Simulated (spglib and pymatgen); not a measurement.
Film: Ce(Ge2Rh3)2, P-6m2 (No. 187), a = b = 7.1685 Å, c = 3.8384 Å, α = β = 90.00°, γ = 120.00°.

Substrate: SrTiO3, Pm-3m (No. 221), a = b = c = 3.9127 Å, α = β = γ = 90.00°; face (111).

Question: How well do low-index faces of Ce(Ge2Rh3)2 match SrTiO3 (111)? Give a small common cell within about 3 % in length and 1 % in angle.

Answer: One answer among several that fit: lattice matching after Zur and McGill, cells up to 250 Å², about 3 % in length and 1 % in angle, strain as put on the film; geometry alone, chemistry at the interface ignored.

```json
[
 {"film face": "(001)", "film meshes": "4", "substrate meshes": "7", "area (Å²)": "185.6", "side 1 (Å)": "14.64", "side 2 (Å)": "14.64", "angle (°)": "60.0", "strain 1 (%)": "+2.1", "strain 2 (%)": "+2.1"},
 {"film face": "(100)", "film meshes": "none", "substrate meshes": "–", "area (Å²)": "–", "side 1 (Å)": "–", "side 2 (Å)": "–", "angle (°)": "–", "strain 1 (%)": "–", "strain 2 (%)": "–"},
 {"film face": "(110)", "film meshes": "none", "substrate meshes": "–", "area (Å²)": "–", "side 1 (Å)": "–", "side 2 (Å)": "–", "angle (°)": "–", "strain 1 (%)": "–", "strain 2 (%)": "–"},
 {"film face": "(101)", "film meshes": "none", "substrate meshes": "–", "area (Å²)": "–", "side 1 (Å)": "–", "side 2 (Å)": "–", "angle (°)": "–", "strain 1 (%)": "–", "strain 2 (%)": "–"}
]
```

SrTiO3: The structure is the DFT-relaxed one (GGA, GGA+U or r2SCAN) of Materials Project entry mp-5229.

The structure is the DFT-relaxed one (GGA, GGA+U or r2SCAN) of Materials Project entry mp-1103596. By spglib and pymatgen, symprec 0.01 Å.
